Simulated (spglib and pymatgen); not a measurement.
Space group P-62m (No. 189); a = b = 7.131 Å, c = 4.049 Å, α = β = 90.00°, γ = 120.00°

| atom | site | symmetry | x | y | z |
|---|---|---|---|---|---|
| Sm | 3g | m2m | 0.4168 | 0.4168 | 0.5000 |
| Al | 3f | m2m | 0.0000 | 0.2289 | 0.0000 |
| Cu | 1b | -62m | 0.0000 | 0.0000 | 0.5000 |
| Cu | 2c | -6.. | 0.3333 | 0.6667 | 0.0000 |

Do the factor-group analysis of the Γ-point phonons.

Point group -6m2, 9 atoms in the primitive cell, 27 modes. Γ = 2A1' + 2A2' + 7E' + A1'' + 4A2'' + 2E''. Acoustic: E' + A2''. IR active: 6E' + 3A2''. Raman active: 2A1' + 6E' + 2E''. Silent: 2A2' + A1''. (Labels as in phonopy's character tables, standard setting.)

Structure: Materials Project mp-979972, relaxed with DFT. (spglib and pymatgen; tolerance 0.01 Å.)
